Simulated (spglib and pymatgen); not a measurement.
```cif
data_Ce8Ni16
_chemical_formula_sum 'Ce8 Ni16'
_space_group_name_H-M_alt 'Fd-3m :1'
_space_group_IT_number 227
_space_group_name_Hall 'F 4d 2 3 -1d'
_cell_length_a 7.12159
_cell_length_b 7.12159
_cell_length_c 7.12159
_cell_angle_alpha 90.000
_cell_angle_beta 90.000
_cell_angle_gamma 90.000
loop_
_atom_site_label
_atom_site_type_symbol
_atom_site_symmetry_multiplicity
_atom_site_Wyckoff_symbol
_atom_site_fract_x
_atom_site_fract_y
_atom_site_fract_z
_atom_site_occupancy
Ce1 Ce 8 b 0.50000 0.50000 0.50000 1
Ni1 Ni 16 c 0.12500 0.12500 0.12500 1
```

Problem. Which lines does a powder of this crystal give with neutron radiation (λ = 1.5401 Å)?

Solution. Simulated powder pattern, neutron, λ = 1.5401 Å (kinematic, ideal powder, no thermal factors, coherent scattering alone; the 30 strongest lines at most, above 1 %, up to 2θ = 90°):

```json
[
 {"2θ (°)": "21.59", "I/Imax (%)": "29", "hkl": "(111)"},
 {"2θ (°)": "35.62", "I/Imax (%)": "8.4", "hkl": "(220)"},
 {"2θ (°)": "42.03", "I/Imax (%)": "100", "hkl": "(311)"},
 {"2θ (°)": "44.00", "I/Imax (%)": "69", "hkl": "(222)"},
 {"2θ (°)": "51.25", "I/Imax (%)": "23", "hkl": "(400)"},
 {"2θ (°)": "56.24", "I/Imax (%)": "15", "hkl": "(331)"},
 {"2θ (°)": "63.97", "I/Imax (%)": "6.3", "hkl": "(422)"},
 {"2θ (°)": "68.37", "I/Imax (%)": "61", "hkl": "(511)+(333)"},
 {"2θ (°)": "75.42", "I/Imax (%)": "70", "hkl": "(440)"},
 {"2θ (°)": "79.54", "I/Imax (%)": "19", "hkl": "(531)"},
 {"2θ (°)": "86.29", "I/Imax (%)": "4.4", "hkl": "(620)"}
]
```

Structure: Materials Project mp-1654, relaxed with DFT. Analysis: spglib and pymatgen, 0.01 Å.
